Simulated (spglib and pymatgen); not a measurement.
Space group Ima2 (No. 46); a = 15.273 Å, b = 5.981 Å, c = 5.759 Å, α = 90.00°, β = 90.00°, γ = 90.00°

```json
[
 {"atom": "Sr", "site": "8c", "symmetry": "1", "x": "0.1114", "y": "0.4792", "z": "0.0036"},
 {"atom": "Sc", "site": "4a", "symmetry": "..2", "x": "0.0000", "y": "0.0000", "z": "0.9989"},
 {"atom": "Ga", "site": "4b", "symmetry": "m..", "x": "0.7500", "y": "0.0715", "z": "0.0317"},
 {"atom": "O", "site": "8c", "symmetry": "1", "x": "0.5119", "y": "0.2469", "z": "0.2508"},
 {"atom": "O", "site": "8c", "symmetry": "1", "x": "0.1439", "y": "0.4326", "z": "0.4806"},
 {"atom": "O", "site": "4b", "symmetry": "m..", "x": "0.7500", "y": "0.1571", "z": "0.3548"}
]
```

Q: Expand the sites to the full conventional cell.

A: 36 atoms, in fractional coordinates:

```
atom       x       y       z
----  ------  ------  ------
Sr    0.1114  0.0208  0.5036
Sr    0.1114  0.4792  0.0036
Sr    0.3886  0.0208  0.5036
Sr    0.3886  0.4792  0.0036
Sr    0.6114  0.5208  0.0036
Sr    0.6114  0.9792  0.5036
Sr    0.8886  0.5208  0.0036
Sr    0.8886  0.9792  0.5036
Sc    0.0000  0.0000  0.9989
Sc    0.0000  0.5000  0.4989
Sc    0.5000  0.0000  0.9989
Sc    0.5000  0.5000  0.4989
Ga    0.2500  0.5715  0.5317
Ga    0.2500  0.9285  0.0317
Ga    0.7500  0.0715  0.0317
Ga    0.7500  0.4285  0.5317
O     0.0119  0.7469  0.7508
O     0.0119  0.7531  0.2508
O     0.4881  0.7469  0.7508
O     0.4881  0.7531  0.2508
O     0.5119  0.2469  0.2508
O     0.5119  0.2531  0.7508
O     0.9881  0.2469  0.2508
O     0.9881  0.2531  0.7508
O     0.1439  0.0674  0.9806
O     0.1439  0.4326  0.4806
O     0.3561  0.0674  0.9806
O     0.3561  0.4326  0.4806
O     0.6439  0.5674  0.4806
O     0.6439  0.9326  0.9806
O     0.8561  0.5674  0.4806
O     0.8561  0.9326  0.9806
O     0.2500  0.6571  0.8548
O     0.2500  0.8429  0.3548
O     0.7500  0.1571  0.3548
O     0.7500  0.3429  0.8548
```

Coordinates from mp-1105158 of the Materials Project (computed, not measured). By spglib and pymatgen, symprec 0.01 Å.
